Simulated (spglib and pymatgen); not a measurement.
Space group P4₂/mnm (No. 136); a = b = 8.113 Å, c = 7.541 Å, α = β = γ = 90.00°

| atom | site | symmetry | x | y | z |
|---|---|---|---|---|---|
| Er | 4d | -4.. | 0.0000 | 0.5000 | 0.2500 |
| Er | 4f | m.2m | 0.1515 | 0.1515 | 0.0000 |
| Er | 4g | m.2m | 0.2014 | 0.2014 | 0.5000 |
| Al | 8j | ..m | 0.3814 | 0.3814 | 0.1974 |

Task: Describe the stacking of atomic layers parallel to (101) and the surface mesh of an ideal cut.

Result: Surface mesh 8.113 Å × 11.076 Å, angle 90.0°, area 89.86 Å². The stacking repeats (up to a lateral shift) every 5.523 Å. Layers (atoms within 0.1 Å grouped), per mesh:

```
layer  height (Å)  atoms  gap to next (Å)
-----  ----------  -----  ---------------
1            0.00    Er2             0.18
2            0.18    Al2             0.36
3            0.54    Er2             0.27
4            0.81    Er2             0.68
5            1.49    Al2             0.87
6            2.36    Al2             0.68
7            3.04    Er2             0.27
8            3.31    Er2             0.36
9            3.67    Al2             0.18
10           3.85    Er2             1.67
```

The structure is the DFT-relaxed one (GGA, GGA+U or r2SCAN) of Materials Project entry mp-31181. (spglib and pymatgen; tolerance 0.01 Å.)
